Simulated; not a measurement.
Rows from a G0W0 calculation on GaN (honeycomb bilayer) (G0W0 on PBE, plane waves, PAW; PAW set soft_1; 6×6×1 mesh, 387 empty bands, screening to 75 eV, PAW set soft_1 files), in eV. Spin-orbit coupling is left out.

```csv
row,Σx,Σc,Vxc,Z
A,-5.92,-3.81,-10.41,0.78
B,-9.93,-3.31,-14.31,0.78
C,-9.97,-2.98,-13.80,0.79
D,-21.11,3.31,-17.10,0.73
E,-6.22,-3.86,-10.84,0.78
F,-24.43,3.10,-20.62,0.75
```

Q: Which rows are filled states and which are empty ones, and how can one tell?

Filled: D and F. Empty: A, B, C and E. The sign of Σc tells: for a filled state bare exchange, which holds its interaction with itself, lies below Vxc (Σx − Vxc is -3.8 eV or lower here) and screening gives part back as a positive Σc. For an empty state Σx lies above Vxc (+3.8 eV or more) and the Coulomb hole leaves Σc negative.

The run (G0W0, PBE, GaN, 4 atoms, k-mesh 6×6×1, cutoff 420 eV, 387 empty bands, screening cutoff 75 eV, contour deformation) took 4.4 min on 4 threads of Arm Neoverse N1, shared host.

[Paths, hosts, dates, memory and timing lines, banners, echoed tables and standing remarks are left out of the program output.]

[Logs are printed without paths, hosts, clocks, repeated set-up lines and the standing remarks that a program may print on its own settings, such as how far it seeks lower states.]

[Runs of the session that timed out or met a known fault of the program may be left out.]

[Cells called generated may have been cut or substituted from an entry of the Crystallography Open Database or the Materials Project.]

[Hosts, paths, dates, database ids (printed as entryN), source tags and the programs' standing remarks are cut or masked in the printed files.]
